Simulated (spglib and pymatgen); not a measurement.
Space group P6₃/mmc (No. 194); a = b = 4.8319 Å, c = 7.5130 Å, α = β = 90.00°, γ = 120.00°

| atom | site | symmetry | x | y | z |
|---|---|---|---|---|---|
| Nb | 4f | 3m. | 0.3333 | 0.6667 | 0.0602 |
| Co | 6h | mm2 | 0.3392 | 0.1696 | 0.2500 |
| Si | 2a | -3m. | 0.0000 | 0.0000 | 0.0000 |

The cell is strained by -2 % along [100]; perpendicular directions and fractional coordinates are kept.

Task: Which space group has the crystal after this change?

Result: Orthorhombic, point group mmm (order 8, from 24), Pearson symbol oS24. (No energy is implied.) Sites in one of the equivalent settings:

Space group Cmcm (No. 63); a = 4.7352 Å, b = 8.3690 Å, c = 7.5130 Å, α = β = γ = 90.00°

| atom | site | symmetry | x | y | z |
|---|---|---|---|---|---|
| Nb | 8f | m.. | 0.0000 | 0.3333 | 0.0602 |
| Co | 8g | ..m | 0.2544 | 0.0848 | 0.2500 |
| Co | 4c | m2m | 0.0000 | 0.1696 | 0.7500 |
| Si | 4a | 2/m.. | 0.0000 | 0.0000 | 0.0000 |

Structure: Materials Project mp-10366, relaxed with DFT. By spglib and pymatgen, symprec 0.01 Å.
